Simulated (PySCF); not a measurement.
Gas-phase reaction: SiH₃Cl → SiH₃ + Cl

Energies from PySCF, thermal terms from the rigid-rotor harmonic-oscillator model, ideal gas at 1 bar. Table values come from the NASA 1993 polynomials. After a fit of one offset per element over all species, the range-separated, M06-2X, PBE0/def2-QZVP and CCSD(T)/def2-TZVPP enthalpies, where run, lie to one side of the table for SiH₃ (-20 kJ/mol): a fault of the table's entry, another state or a shared error of the levels is possible; this was not checked at source. † marks an energy on the PBE0/def2-TZVP geometry and frequencies; other levels use their own. 6-31G* has spherical d functions here. Open shells (unrestricted): SiH₃ (multiplicity 2), Cl (multiplicity 2); the rest are closed-shell singlets. Spin-orbit splitting is ignored; it lowers the true energy and changes the entropy of Cl. B3LYP is the form with VWN-RPA correlation. For this reaction the table lies outside the span of B3LYP, CCSD(T), M06-2X, MP2, PBE0, r2SCAN, ωB97M-V, ωB97X-V in their largest bases here; which side is off was not settled. The table's entry may be an old estimate for SiH₃Cl, SiH₃ (not checked at source).

B3LYP/6-31G* gives ΔH°(298 K) = 419.1 kJ.

### Question
What does B3LYP/def2-TZVP† give, and where does the table lie?

### Answer
B3LYP/def2-TZVP†: 433.2 kJ. Table: 472.5 kJ.
